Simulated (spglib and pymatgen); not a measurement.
## Yb$_{2}$Ni$_{12}$P$_{7}$ structure problem

```
Yb2Ni12P7
1.0
    9.01617     0.00000     0.00000
   -4.50808     7.80823     0.00000
    0.00000     0.00000     3.65822
Yb Ni P
2 12 7
Direct
  0.00000   0.00000   0.00000
  0.33333   0.66667   0.50000
  0.10190   0.39400   0.00000
  0.29210   0.89810   0.00000
  0.60600   0.70790   0.00000
  0.82010   0.60970   0.00000
  0.78960   0.17990   0.00000
  0.39030   0.21040   0.00000
  0.04690   0.76400   0.50000
  0.71710   0.95310   0.50000
  0.23600   0.28290   0.50000
  0.88050   0.42690   0.50000
  0.54640   0.11950   0.50000
  0.57310   0.45360   0.50000
  0.07460   0.62740   0.00000
  0.55280   0.92540   0.00000
  0.37260   0.44720   0.00000
  0.77580   0.73830   0.50000
  0.96250   0.22420   0.50000
  0.26170   0.03750   0.50000
  0.66667   0.33333   0.00000
```

### Question
Give the reciprocal lattice vectors (with 2π) and the volume of the Brillouin zone.

### Answer
rows in 1/Å:
```
0.6969  0.4023  0.0000
0.0000  0.8047  0.0000
0.0000  0.0000  1.7176
```

Zone volume 0.9632 Å⁻³.

### Question
How many irreducible k-points remain of a Γ-centred 3×3×6 mesh, with time reversal?

### Answer
12 of 54.

### Question
Give a standard band path and its points in this reciprocal basis.

### Answer
One answer among several that fit: the path of Hinuma et al. (seekpath, lattice type hP2): Γ–M, M–K, K–Γ, Γ–A, A–L, L–H, H–A, L–M, H–K.

```
point      k1      k2      k3
-----  ------  ------  ------
Γ      0.0000  0.0000  0.0000
M      0.5000  0.0000  0.0000
K      0.3333  0.3333  0.0000
A      0.0000  0.0000  0.5000
L      0.5000  0.0000  0.5000
H      0.3333  0.3333  0.5000
```

Structure: Materials Project mp-542003, relaxed with DFT. Analysis: spglib and pymatgen, 0.01 Å.
